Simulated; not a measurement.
Diatomics of F, each in the spin that came lowest. The runs lack spin–orbit coupling (and relativity up to Kr), hold singlets restricted and are fitted on seven bond lengths.

Comparison levels: CCSD(T)/CBS(aug-cc-pV(T+d)Z, aug-cc-pV(Q+d)Z) for ClF (2S+1 = 1); CCSD(T)/CBS(aug-cc-pVQZ, aug-cc-pV5Z) for HF (2S+1 = 1), LiF (2S+1 = 1), BF (2S+1 = 1); CCSD(T)/def2-QZVPP for NaF (2S+1 = 1). Inner cores are frozen. CBS: X⁻³ on the correlation energy.

Computed with the unnamed code.

Order ClF (2S+1 = 1), NaF (2S+1 = 1), HF (2S+1 = 1), LiF (2S+1 = 1), BF (2S+1 = 1) by the harmonic frequency ω_e at the comparison level, lowest first.

NaF (2S+1 = 1) (544 cm⁻¹), ClF (2S+1 = 1) (792 cm⁻¹), LiF (2S+1 = 1) (898 cm⁻¹), BF (2S+1 = 1) (1394 cm⁻¹), HF (2S+1 = 1) (4141 cm⁻¹)
